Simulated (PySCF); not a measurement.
Gas-phase reaction: 2 B(CH₃)₃ = 2 B + 2 C₃H₄ (propyne) + 5 H₂

Method: PySCF energies plus ideal-gas RRHO corrections (1 bar). † marks an energy on the PBE0/def2-TZVP geometry and frequencies; other levels use their own. 6-31G* has spherical d functions here. Open shells (unrestricted): B (multiplicity 2, electronic degeneracy 6); the rest are closed-shell singlets. Spin-orbit splitting is ignored; it lowers the true energy and changes the entropy of B. B3LYP is the form with VWN-RPA correlation. Methyl groups turn as free rotors in B(CH₃)₃. The harmonic model lacks anharmonicity and excited electronic states, which grow with temperature; levels with a mode under 35 cm⁻¹ are left out.

ΔH° and ΔS° at 298 K: B3LYP/6-31G* 1786 kJ, 820 J/K; M06-2X/def2-TZVP† 1773 kJ, 817 J/K; PBE/def2-SVP 1890 kJ, 820 J/K; PBE0/def2-SVP† 1942 kJ, 817 J/K; PBE0/def2-TZVP 1864 kJ, 817 J/K.

Task: With the heat capacities included, give log10 K (1 bar) at 600, 800, 1000, 1400, 2000 K from B3LYP/6-31G*, M06-2X/def2-TZVP†, PBE/def2-SVP, PBE0/def2-SVP†, PBE0/def2-TZVP.

Result: 
```
T (K)  B3LYP/6-31G*  M06-2X/def2-TZVP†  PBE/def2-SVP  PBE0/def2-SVP†  PBE0/def2-TZVP
-----  ------------  -----------------  ------------  --------------  --------------
600          -111.5             -110.6        -120.7          -125.3          -118.5
800           -72.0              -71.3         -78.9           -82.4           -77.3
1000          -48.1              -47.7         -53.8           -56.6           -52.5
1400          -20.9              -20.7         -25.1           -27.1           -24.1
2000           -0.6               -0.6          -3.7            -5.0            -3.0
```
